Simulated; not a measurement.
Input for the program: U-CCSD(T)/cc-pVTZ on CHF3 (SMILES FC(F)F), a point of a bond scan (R = 2.181 Å).

Input for the program:
```yaml
crystal:
  periodic: [false, false, false]
  atoms:
    - {symbol: F, position_ang: [1.11385345, -0.58534346, -0.10253967]}
    - {symbol: C, position_ang: [0.00642121, 0.02741019, 0.33826931]}
    - {symbol: F, position_ang: [-1.05857462, -0.68586080, -0.05315646]}
    - {symbol: F, position_ang: [-0.06256475, 1.24010295, -0.22812539]}
    - {symbol: H, position_ang: [0.04767061, 0.20349119, 2.51128629]}
basis:
  gaussian:
    orbitals: cc-pVTZ
correlation: {method: ccsd_t, electrons: outside_noble_gas}
scf: {omitted_lower_state_checks: [cluster_reference]}
magnetization: {spin_polarized: true, initial_magnetization: 0}
```

Program output:

```
WARN dft: RAYON_NUM_THREADS=1 ignored (pool sized by the plan → 1); use --threads N
Functional definition: HF
these checks for a lower state are left out or cut short: cluster_reference
integrals: 0.41 GiB planned
833 factors; integrals over basis functions are off by at most 1.3e-3 eV
mean field: 0.39 GiB planned
mean field evaluation 1: about -9159.1547 eV, gradient 3.0e1 eV
mean field evaluation 2: about -9159.1618 eV, gradient 3.0e1 eV
mean field evaluation 4: about -9162.2759 eV, gradient 2.1e0 eV
mean field evaluation 8: about -9162.3138 eV, gradient 1.6e-4 eV
mean field evaluation 16: about -9162.3138 eV, gradient 2.7e-5 eV
mean field evaluation 32: about -9163.7335 eV, gradient 3.0e0 eV
mean field -9163.83132202 eV, -336.7645896164 hartree, gradient 1.8e-6 eV, S^2 0.828615; 3 other end points of the search recorded, 0 dependent functions left out
4 core orbitals not correlated
reference -9163.83132202 eV, -336.7645896164 hartree; 13, 13 occupied and 117, 117 virtual orbitals, 833 factors
second order -24.14277413 eV of doubles, -0.00000000 eV of singles
coupled cluster: 1.30 GiB planned
cycle   1  -23.63900004 eV  change    5.0e-1 eV  update   1.0e-1
cycle   2  -24.16121556 eV  change   -5.2e-1 eV  update   3.8e-2
cycle   3  -24.32158275 eV  change   -1.6e-1 eV  update   2.8e-2
cycle   4  -24.32441525 eV  change   -2.8e-3 eV  update   2.0e-2
cycle   5  -24.38445525 eV  change   -6.0e-2 eV  update   1.7e-2
cycle   6  -24.45406149 eV  change   -7.0e-2 eV  update   1.2e-2
cycle   7  -24.50244515 eV  change   -4.8e-2 eV  update   6.9e-3
cycle   8  -24.51102374 eV  change   -8.6e-3 eV  update   2.7e-3
cycle   9  -24.51490799 eV  change   -3.9e-3 eV  update   8.7e-4
cycle  10  -24.51430476 eV  change    6.0e-4 eV  update   4.0e-4
cycle  11  -24.51511172 eV  change   -8.1e-4 eV  update   1.4e-4
cycle  12  -24.51496220 eV  change    1.5e-4 eV  update   4.9e-5
cycle  13  -24.51500678 eV  change   -4.5e-5 eV  update   1.9e-5
cycle  14  -24.51498611 eV  change    2.1e-5 eV  update   7.4e-6
coupled cluster: 1.31 GiB planned
perturbative correction -0.92726562 eV, -0.0340763830 hartree
Total energy: -9189.27357375 eV, -337.6995751221 hartree
Checks for a lower state left out: cluster_reference
```

Self-consistency was reached. Its determinant has ⟨S²⟩ = 0.83, a mixture of spin states.

Cost: very roughly 40 core-seconds.
